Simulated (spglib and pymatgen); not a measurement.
**Co8RuS8: one structure**

A powder of Co8RuS8 is cubic.

Simulated powder pattern, Cu Kα, λ = 1.54184 Å (kinematic, ideal powder, no thermal factors, no anomalous dispersion; the 18 strongest lines at most, above 1 %, up to 2θ = 90°):

```json
[
 {"2θ (°)": "15.57", "I/Imax (%)": "7.3"},
 {"2θ (°)": "17.99", "I/Imax (%)": "11"},
 {"2θ (°)": "25.55", "I/Imax (%)": "11"},
 {"2θ (°)": "30.06", "I/Imax (%)": "100"},
 {"2θ (°)": "31.43", "I/Imax (%)": "10"},
 {"2θ (°)": "36.45", "I/Imax (%)": "3.5"},
 {"2θ (°)": "39.85", "I/Imax (%)": "5.6"},
 {"2θ (°)": "40.93", "I/Imax (%)": "6.5"},
 {"2θ (°)": "45.04", "I/Imax (%)": "4.4"},
 {"2θ (°)": "47.94", "I/Imax (%)": "38"},
 {"2θ (°)": "52.50", "I/Imax (%)": "92"},
 {"2θ (°)": "55.95", "I/Imax (%)": "2.7"},
 {"2θ (°)": "61.69", "I/Imax (%)": "12"},
 {"2θ (°)": "62.48", "I/Imax (%)": "3.0"},
 {"2θ (°)": "71.62", "I/Imax (%)": "2.2"},
 {"2θ (°)": "73.82", "I/Imax (%)": "19"},
 {"2θ (°)": "77.43", "I/Imax (%)": "13"},
 {"2θ (°)": "85.23", "I/Imax (%)": "11"}
]
```

**Question.** Index the lines and give the lattice centring and cell parameters.

**Answer.** With 1/d² = (h² + k² + l²)/a², the values of sin²θ stand in the ratios 3 : 4 : 8 : 11 : 12 : 16 : 19 : 20 : 24 : 27 : 32 : 36 : 43 : 44 : 56 : 59 : 64 : 75. Centring F, a = b = c = 9.8603 Å, α = β = γ = 90.00°. Lines: 15.57° (111), 17.99° (200), 25.55° (220), 30.06° (311), 31.43° (222), 36.45° (400), 39.85° (331), 40.93° (420), 45.04° (422), 47.94° (511)+(333), 52.50° (440), 55.95° (442)+(600), 61.69° (533), 62.48° (622), 71.62° (642), 73.82° (731)+(553), 77.43° (800), 85.23° (751)+(555). The structure behind the pattern has space group Fm-3m (No. 225); the lines alone need not fix it.

The structure is the DFT-relaxed one (GGA, GGA+U or r2SCAN) of Materials Project entry mp-1181796. By spglib and pymatgen, symprec 0.01 Å.
